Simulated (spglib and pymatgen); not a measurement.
Space group C2/m (No. 12); a = 11.542 Å, b = 3.926 Å, c = 8.395 Å, α = 90.00°, β = 90.49°, γ = 90.00°

```csv
atom,site,symmetry,x,y,z
Ce,4i,m,0.2719,0.5000,0.1918
Cr,2c,2/m,0.5000,0.5000,0.5000
Cr,2b,2/m,0.0000,0.5000,0.0000
Se,4i,m,0.3545,0.0000,0.4642
Se,4i,m,0.0522,0.0000,0.2033
O,4i,m,0.3276,0.0000,0.0630
```

Generate every atomic position in the conventional cell.

20 atoms, in fractional coordinates:

```json
[
 {"atom": "Ce", "x": "0.2281", "y": "0.0000", "z": "0.8082"},
 {"atom": "Ce", "x": "0.2719", "y": "0.5000", "z": "0.1918"},
 {"atom": "Ce", "x": "0.7281", "y": "0.5000", "z": "0.8082"},
 {"atom": "Ce", "x": "0.7719", "y": "0.0000", "z": "0.1918"},
 {"atom": "Cr", "x": "0.0000", "y": "0.0000", "z": "0.5000"},
 {"atom": "Cr", "x": "0.5000", "y": "0.5000", "z": "0.5000"},
 {"atom": "Cr", "x": "0.0000", "y": "0.5000", "z": "0.0000"},
 {"atom": "Cr", "x": "0.5000", "y": "0.0000", "z": "0.0000"},
 {"atom": "Se", "x": "0.1455", "y": "0.5000", "z": "0.5358"},
 {"atom": "Se", "x": "0.3545", "y": "0.0000", "z": "0.4642"},
 {"atom": "Se", "x": "0.6455", "y": "0.0000", "z": "0.5358"},
 {"atom": "Se", "x": "0.8545", "y": "0.5000", "z": "0.4642"},
 {"atom": "Se", "x": "0.0522", "y": "0.0000", "z": "0.2033"},
 {"atom": "Se", "x": "0.4478", "y": "0.5000", "z": "0.7967"},
 {"atom": "Se", "x": "0.5522", "y": "0.5000", "z": "0.2033"},
 {"atom": "Se", "x": "0.9478", "y": "0.0000", "z": "0.7967"},
 {"atom": "O", "x": "0.1724", "y": "0.5000", "z": "0.9370"},
 {"atom": "O", "x": "0.3276", "y": "0.0000", "z": "0.0630"},
 {"atom": "O", "x": "0.6724", "y": "0.0000", "z": "0.9370"},
 {"atom": "O", "x": "0.8276", "y": "0.5000", "z": "0.0630"}
]
```

Coordinates from mp-19375 of the Materials Project (computed, not measured). Analysis: spglib and pymatgen, 0.01 Å.
